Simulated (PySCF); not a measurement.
Gas-phase reaction: 3 SiI2 + 3 I2 + SiH4 = 4 SiHI3

Computed with PySCF and rigid-rotor harmonic-oscillator thermochemistry at 1 bar. Table values come from the NASA 1993 polynomials. After a fit of one offset per element over all species, the range-separated, M06-2X, PBE0/def2-QZVP and CCSD(T)/def2-TZVPP enthalpies, where run, lie to one side of the table for I2 (+16 kJ/mol): a fault of the table's entry, another state or a shared error of the levels is possible; this was not checked at source. † marks an energy on the PBE0/def2-TZVP geometry and frequencies; other levels use their own. CCSD(T) freezes the core. All species are closed-shell singlets. I: scalar-relativistic def2 core potential, no spin-orbit coupling. CCSD(T) isn't extrapolated to the basis-set limit; its ΔH°(298 K) is -788.8 kJ in def2-SVP and -862.9 kJ in def2-TZVPP. The harmonic model lacks anharmonicity and excited electronic states, which grow with temperature; levels with a mode under 35 cm⁻¹ are left out. Soft modes under 120 cm⁻¹ make the harmonic entropy rough for SiI2, SiHI3. The table's entry may be an old estimate for SiI2, SiHI3 (not checked at source).

```tsv
level	ΔH°(298 K), kJ	minus table	ΔG°(2500 K), kJ
table	-796.9	-	233.2
BLYP/def2-TZVP†	-627.4	169.5	387.6
CCSD(T)/def2-TZVPP†	-862.9	-66.0	152.0
HF/def2-TZVP†	-810.2	-13.3	204.8
PBE0/def2-QZVP†	-836.1	-39.2	178.9
PBE0/def2-TZVP	-845.6	-48.7	169.4
ωB97X-V/def2-TZVP†	-906.4	-109.5	108.6
```
